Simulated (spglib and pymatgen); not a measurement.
Space group P2/c (No. 13); a = 4.795 Å, b = 5.720 Å, c = 5.029 Å, α = 90.00°, β = 92.61°, γ = 90.00°

```
atom  site  symmetry       x       y       z
----  ----  --------  ------  ------  ------
V       2e         2  0.0000  0.1746  0.7500
In      2f         2  0.5000  0.3028  0.2500
O       4g         1  0.2101  0.0956  0.4530
O       4g         1  0.2497  0.6245  0.3880
```

### Question
Which lines does a powder of this crystal give with Ag Kα radiation (λ = 0.560885 Å)?

### Answer
Simulated powder pattern, Ag Kα, λ = 0.560885 Å (kinematic, ideal powder, no thermal factors, no anomalous dispersion; the 30 strongest lines at most, above 1 %, up to 2θ = 30°):

```
2θ (°)  I/Imax (%)             hkl
------  ----------  --------------
6.71            19           (100)
8.52            21           (011)
8.76            32           (110)
10.67          100        (-1 1 1)
11.04           91           (111)
11.26           22           (020)
12.82           23           (002)
12.96           17           (021)
13.12           11           (120)
13.45           13           (200)
14.47           14        (-1 2 1)
14.75           13           (102)
15.69           11        (-2 1 1)
17.09           20           (022)
17.57           19           (220)
18.19           20        (-2 0 2)
18.22           22           (130)
18.50           15        (-2 2 1)
18.93           20           (221)
19.04           15           (202)
20.93           20        (-1 1 3)
21.44          7.4        (-2 2 2)
21.49           11           (113)
21.71           13        (-3 1 1)
22.16          9.1        (-1 3 2)
22.26           14           (311)
22.38           12           (023)
22.52           13           (132)
23.53           12           (041)
27.05           10  (-2 4 1)+(322)
```

Coordinates from mp-1102003 of the Materials Project (computed, not measured). (spglib and pymatgen; tolerance 0.01 Å.)
